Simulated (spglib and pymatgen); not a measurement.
ErSiRu: one structure

An unreduced description of a crystal follows.

```cif
data_Er4Ru4Si4
_chemical_formula_sum 'Er4 Ru4 Si4'
_space_group_name_H-M_alt 'P 1'
_space_group_IT_number 1
_cell_length_a 8.14437
_cell_length_b 4.29296
_cell_length_c 7.03193
_cell_angle_alpha 90.000
_cell_angle_beta 90.000
_cell_angle_gamma 58.190
loop_
_space_group_symop_operation_xyz
  'x, y, z'
loop_
_atom_site_label
_atom_site_type_symbol
_atom_site_fract_x
_atom_site_fract_y
_atom_site_fract_z
_atom_site_occupancy
Er1 Er 0.40306 0.50121 0.93935 1
Er2 Er 0.37512 0.02915 0.56461 1
Er3 Er 0.87512 0.52915 0.43935 1
Er4 Er 0.90306 0.00121 0.06461 1
Ru1 Ru 0.04236 0.36191 0.81826 1
Ru2 Ru 0.73582 0.16845 0.68570 1
Ru3 Ru 0.54236 0.86191 0.18570 1
Ru4 Ru 0.23582 0.66845 0.31826 1
Si1 Si 0.69279 0.71148 0.85891 1
Si2 Si 0.19279 0.21148 0.14505 1
Si3 Si 0.58539 0.31888 0.35891 1
Si4 Si 0.08539 0.81888 0.64505 1
```

**Question.** Find the space group, the conventional cell and the occupied Wyckoff positions.

**Answer.** Orthorhombic, point group mmm, Pearson symbol oP12; the primitive cell holds 12 atoms. Sites, in one of the equivalent choices of origin:

Space group Pnma (No. 62); a = 6.921 Å, b = 4.293 Å, c = 7.032 Å, α = β = γ = 90.00°

| atom | site | symmetry | x | y | z |
|---|---|---|---|---|---|
| Er | 4c | .m. | 0.0140 | 0.7500 | 0.1874 |
| Si | 4c | .m. | 0.3037 | 0.2500 | 0.1069 |
| Ru | 4c | .m. | 0.1533 | 0.2500 | 0.4337 |

Structure: Materials Project mp-22247, relaxed with DFT. Worked out with spglib and pymatgen to 0.01 Å.
